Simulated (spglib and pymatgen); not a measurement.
VSi3Mo4: a form to analyse

```yaml
crystal:
  lattice:
    - [-4.80536, 4.80536, 2.40914]
    - [4.80536, -4.80536, 2.40914]
    - [4.80536, 4.80536, -2.40914]
  atoms:
    - { symbol: V, position: [0.25000, 0.75000, 0.50000] }
    - { symbol: V, position: [0.75000, 0.25000, 0.50000] }
    - { symbol: Si, position: [0.25000, 0.25000, 0.00000] }
    - { symbol: Si, position: [0.75000, 0.75000, 0.00000] }
    - { symbol: Si, position: [0.16270, 0.66270, 0.82540] }
    - { symbol: Si, position: [0.83730, 0.33730, 0.17460] }
    - { symbol: Si, position: [0.66270, 0.83730, 0.50000] }
    - { symbol: Si, position: [0.33730, 0.16270, 0.50000] }
    - { symbol: Mo, position: [0.07830, 0.22584, 0.30414] }
    - { symbol: Mo, position: [0.92170, 0.77416, 0.69586] }
    - { symbol: Mo, position: [0.22584, 0.92170, 0.14754] }
    - { symbol: Mo, position: [0.77416, 0.07830, 0.85246] }
    - { symbol: Mo, position: [0.42170, 0.72584, 0.14754] }
    - { symbol: Mo, position: [0.57830, 0.27416, 0.85246] }
    - { symbol: Mo, position: [0.27416, 0.42170, 0.69586] }
    - { symbol: Mo, position: [0.72584, 0.57830, 0.30414] }
```

Task: Compute the reciprocal basis b1, b2, b3 (a_i·b_j = 2π δ_ij).

Result: rows in 1/Å:
```
0.0000  0.6538  1.3040
0.6538  0.0000  1.3040
0.6538  0.6538  0.0000
```

Zone volume 1.115 Å⁻³.

Task: Reduce the Γ-centred 6×6×6 Monkhorst–Pack mesh by symmetry and time reversal: how many points are left?

Result: 30 of 216.

Coordinates from mp-1207805 of the Materials Project (computed, not measured). Analysis: spglib and pymatgen, 0.01 Å.
